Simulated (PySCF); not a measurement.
Gas-phase reaction: 6 CHF ⇌ 2 CH2CHF + C2F4

Energies from PySCF, thermal terms from the rigid-rotor harmonic-oscillator model, ideal gas at 1 bar. † marks an energy on the PBE0/def2-TZVP geometry and frequencies; other levels use their own. MP2 freezes the core. 6-31G* has spherical d functions here. All species are closed-shell singlets. B3LYP is the form with VWN-RPA correlation. CHF: computed as isolated molecules; such fragments, hydroxides, amides, oligomers or adducts are transient or little studied in the gas. MP2 isn't extrapolated to the basis-set limit.

M06-2X/def2-TZVP† gives ΔH°(298 K) = -1875 kJ.

Task: What do PBE0/def2-QZVP†, B3LYP/6-31G*, MP2/def2-TZVPP† give?

Result: PBE0/def2-QZVP†: -1950 kJ; B3LYP/6-31G*: -1880 kJ; MP2/def2-TZVPP†: -1945 kJ. For scale, ΔH°(298 K) is -1875 kJ at this level, -1826 kJ at ωB97M-V/def2-TZVP†, and runs from -2189 to -1618 kJ over the 20 levels computed.
